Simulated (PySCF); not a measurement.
Gas-phase reaction: TaCl₃NH + H₂ + Cl₂ = TaCl₅ + NH₃

Method: PySCF energies plus ideal-gas RRHO corrections (1 bar). † marks an energy on the PBE0/def2-TZVP geometry and frequencies. MP2 freezes the core. All species are closed-shell singlets. Ta: scalar-relativistic def2 core potential, no spin-orbit coupling. TaCl₃NH: computed as isolated molecules; such fragments, hydroxides, amides, oligomers or adducts are transient or little studied in the gas. MP2 isn't extrapolated to the basis-set limit; its ΔH°(298 K) is -313.7 kJ in def2-SVP and -313.9 kJ in def2-TZVPP. The harmonic model lacks anharmonicity and excited electronic states, which grow with temperature; levels with a mode under 35 cm⁻¹ are left out. Soft modes under 120 cm⁻¹ make the harmonic entropy rough for TaCl₃NH, TaCl₅.

```csv
level,"ΔE electronic, kJ","ΔH°(298 K), kJ","ΔS°(298 K), J/K","ΔG°(2000 K), kJ"
HF/def2-TZVP†,-345,-316,-122,-57
M06-2X/def2-TZVP†,-333,-305,-122,-45
MP2/def2-SVP†,-342,-314,-122,-54
MP2/def2-TZVPP†,-342,-314,-122,-54
PBE/def2-TZVP†,-335,-306,-122,-47
PBE0/def2-QZVP†,-354,-326,-122,-67
r2SCAN/def2-TZVP†,-362,-333,-122,-74
LDA/def2-TZVP†,-381,-353,-122,-93
ωB97M-V/def2-TZVP†,-346,-317,-122,-58
```
ΔH° is lowest at LDA/def2-TZVP† and highest at M06-2X/def2-TZVP†. No reference value is set beside these.
